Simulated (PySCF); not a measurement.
Constitutional and geometric isomers with formula C3H4O2. Isolated molecules, 0 K electronic values unless said otherwise. One relaxed conformer stands for each flexible species; it need not be the lowest. Strings in code marks are SMILES.

The brightest of the four lowest singlets (TDA) from two functionals at the same geometries (B3LYP-D3(BJ)/def2-TZVP), both in PySCF: PBE-D3(BJ)/def2-TZVP and B3LYP-D3(BJ)/def2-TZVP. B3LYP has the VWN-RPA correlation part, as in Gaussian. Excitations are Tamm–Dancoff values on a coarser integration grid. The basis has no diffuse functions, so Rydberg states are missing or too high.

```json
[
 {"species": "`C1=C(O)CO1` (H–O–C–C torsion 0°)", "PBE-D3(BJ)/def2-TZVP (eV)": "5.96"},
 {"species": "`C1=COCO1`", "PBE-D3(BJ)/def2-TZVP (eV)": "5.88"},
 {"species": "`C(C=O)C=O` (O–C–C–C torsion -70°, C–C–C–O torsion -126°)", "PBE-D3(BJ)/def2-TZVP (eV)": "5.09"},
 {"species": "`O=C[C@@H]1CO1` (O–C–C–O torsion 155°)", "PBE-D3(BJ)/def2-TZVP (eV)": "6.61"},
 {"species": "`C=CC(=O)O` (C–C–C–O torsion 180°, O–C–O–H torsion 0°)", "PBE-D3(BJ)/def2-TZVP (eV)": "6.70"},
 {"species": "`O=C/C=C/O` (O–C–C–C torsion 0°, C–C–O–H torsion 0°)", "PBE-D3(BJ)/def2-TZVP (eV)": "5.81"},
 {"species": "`O=C/C=C\\O` (O–C–C–C torsion 0°, C–C–O–H torsion 0°)", "PBE-D3(BJ)/def2-TZVP (eV)": "5.52"},
 {"species": "`O=C=CCO`", "PBE-D3(BJ)/def2-TZVP (eV)": "6.35"},
 {"species": "`O/C=C1/OC1` (H–O–C–C torsion 180°)", "PBE-D3(BJ)/def2-TZVP (eV)": "6.75"}
]
```

Task: What does B3LYP-D3(BJ)/def2-TZVP give for each?

Result: 
- `C1=C(O)CO1` (H–O–C–C torsion 0°): 6.31
- `C1=COCO1`: 6.22
- `C(C=O)C=O` (O–C–C–C torsion -70°, C–C–C–O torsion -126°): 6.01
- `O=C[C@@H]1CO1` (O–C–C–O torsion 155°): 7.19
- `C=CC(=O)O` (C–C–C–O torsion 180°, O–C–O–H torsion 0°): 6.94
- `O=C/C=C/O` (O–C–C–C torsion 0°, C–C–O–H torsion 0°): 5.86
- `O=C/C=C\O` (O–C–C–C torsion 0°, C–C–O–H torsion 0°): 5.55
- `O=C=CCO`: 6.55
- `O/C=C1/OC1` (H–O–C–C torsion 180°): 7.11
Over these rows, drawn at random from the members with no instability flagged (it was tested for open shells, ions and some series alone), PBE minus B3LYP-D3(BJ): mean -0.34 eV, from -0.91 eV to -0.02 eV.
